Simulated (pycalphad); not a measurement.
An equivalent pycalphad script:

```python
from pycalphad import Database, equilibrium, calculate, variables as v
import numpy as np
db = Database('COST507.tdb')
comps = ['SN', 'ZR', 'VA']
phases = ['BCC_A2', 'BCT_A5', 'HCP_A3', 'LIQUID', 'OMEGA', 'SN2ZR', 'SN3ZR5', 'SNZR4']
eq = equilibrium(db, comps, phases, {v.X('ZR'): 0.515, v.T: np.arange(2000, 499, -40), v.P: 101325, v.N: 1}, output=['HM', 'SM'])
```

Source of the numbers: pycalphad with the COST 507 light-alloy database (1999); pressure 1 atm. These are 1990s assessments: newer ones move some temperatures and phases. Amounts are mole fractions of atoms. Kinetics are ignored, which matters at the lower temperatures.

Results at three of the temperatures:

```
T = 1920.00 K, P = 101325 Pa, N = 1 mol of atoms
G = -224364 J/mol, H = 7631 J/mol, S = 120.83 J/(mol K)  (SER reference)
chemical potentials (J/mol): Sn -200606, Zr -246739
phase             fraction      x(Sn)      x(Zr)
LIQUID              0.5134     0.5893     0.4107
SN3ZR5              0.4866     0.3750     0.6250
```

```
T = 1480.00 K, P = 101325 Pa, N = 1 mol of atoms
G = -176593 J/mol, H = -30428 J/mol, S = 98.76 J/(mol K)  (SER reference)
chemical potentials (J/mol): Sn -130537, Zr -219967
phase             fraction      x(Sn)      x(Zr)
SN3ZR5              0.7368     0.3750     0.6250
LIQUID              0.2632     0.7929     0.2071
```

```
T = 1120.00 K, P = 101325 Pa, N = 1 mol of atoms
G = -146355 J/mol, H = -59315 J/mol, S = 77.71 J/(mol K)  (SER reference)
chemical potentials (J/mol): Sn -107222, Zr -183209
phase             fraction      x(Sn)      x(Zr)
SN3ZR5              0.6229     0.3750     0.6250
SN2ZR               0.3771     0.6667     0.3333
```

Changes of the phase set, refined by bisection:

```tsv
T (K)	phases above	phases below
1433.3	liquid + SN3ZR5	SN2ZR + SN3ZR5
```

Database names, with the compositions (at.%) that they take in these runs: SN3ZR5: Zr 62 Sn 38; SN2ZR: Sn 67 Zr 33.
